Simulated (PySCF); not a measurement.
Gas-phase reaction: AlH₃ + CH₂CHF → AlCH₃ + CH₃F

Computed with PySCF (xtb for GFN2) and rigid-rotor harmonic-oscillator thermochemistry at 1 bar. † marks an energy on the PBE0/def2-TZVP geometry and frequencies; other levels use their own. MP2 and CCSD(T) freeze the core. All species are closed-shell singlets. AlH₃, AlCH₃: computed as isolated molecules; such fragments, hydroxides, amides, oligomers or adducts are transient or little studied in the gas. MP2 isn't extrapolated to the basis-set limit. CCSD(T) isn't extrapolated to the basis-set limit.

| level | ΔH°(298 K), kJ |
|---|---|
| CCSD(T)/def2-SVP† | -35 |
| CCSD(T)/def2-TZVPP† | -44 |
| GFN2-xTB | ? |
| MP2/def2-SVP† | -31 |
| MP2/def2-TZVPP† | -42 |
| PBE/def2-TZVP† | ? |
| PBE0/def2-QZVP† | ? |
| PBE0/def2-SVP† | -38 |
| LDA/def2-TZVP† | -46 |
| ωB97M-V/def2-TZVP† | ? |

### Question
What belongs in the gaps?

### Answer

- GFN2-xTB, ΔH°(298 K), kJ: 167
- PBE/def2-TZVP†, ΔH°(298 K), kJ: -42
- PBE0/def2-QZVP†, ΔH°(298 K), kJ: -48
- ωB97M-V/def2-TZVP†, ΔH°(298 K), kJ: -42
